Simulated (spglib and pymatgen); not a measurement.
## Hf5Ir3 in P6₃/mcm

Space group P6₃/mcm (No. 193); a = b = 7.9153 Å, c = 5.5118 Å, α = β = 90.00°, γ = 120.00°

```
atom  site  symmetry       x       y       z
----  ----  --------  ------  ------  ------
Hf      4d       3.2  0.3333  0.6667  0.0000
Hf      6g       m2m  0.2409  0.2409  0.2500
Ir      6g       m2m  0.6003  0.6003  0.2500
```

**Question.** Generate every atomic position in the conventional cell.

**Answer.** 16 atoms, in fractional coordinates:

```tsv
atom	x	y	z
Hf	0.3333	0.6667	0.0000
Hf	0.3333	0.6667	0.5000
Hf	0.6667	0.3333	0.0000
Hf	0.6667	0.3333	0.5000
Hf	0.0000	0.2409	0.7500
Hf	0.0000	0.7591	0.2500
Hf	0.2409	0.0000	0.7500
Hf	0.2409	0.2409	0.2500
Hf	0.7591	0.0000	0.2500
Hf	0.7591	0.7591	0.7500
Ir	0.0000	0.3997	0.2500
Ir	0.0000	0.6003	0.7500
Ir	0.3997	0.0000	0.2500
Ir	0.3997	0.3997	0.7500
Ir	0.6003	0.0000	0.7500
Ir	0.6003	0.6003	0.2500
```

The structure is the DFT-relaxed one (GGA, GGA+U or r2SCAN) of Materials Project entry mp-1189573. (spglib and pymatgen; tolerance 0.01 Å.)
